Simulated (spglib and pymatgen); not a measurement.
```yaml
crystal:
  lattice:
    - [10.81193, 0.00000, 0.00000]
    - [-5.40596, 9.36341, 0.00000]
    - [0.00000, 0.00000, 3.81339]
  atoms:
    - { symbol: Sc, position: [0.33333, 0.66667, 0.75000] }
    - { symbol: Sc, position: [0.66667, 0.33333, 0.25000] }
    - { symbol: I, position: [0.21510, 0.43020, 0.25000] }
    - { symbol: I, position: [0.78490, 0.56980, 0.75000] }
    - { symbol: I, position: [0.78490, 0.21510, 0.75000] }
    - { symbol: I, position: [0.21510, 0.78490, 0.25000] }
    - { symbol: I, position: [0.56980, 0.78490, 0.25000] }
    - { symbol: I, position: [0.43020, 0.21510, 0.75000] }
```

Task: Give the reciprocal lattice vectors (with 2π) and the volume of the Brillouin zone.

Result: rows in 1/Å:
```
0.5811  0.3355  0.0000
0.0000  0.6710  0.0000
0.0000  0.0000  1.6477
```

Zone volume 0.6425 Å⁻³.

Task: How many irreducible k-points remain of a Γ-centred 4×4×9 mesh, with time reversal?

Result: 20 of 144.

Coordinates from mp-1186991 of the Materials Project (computed, not measured). By spglib and pymatgen, symprec 0.01 Å.
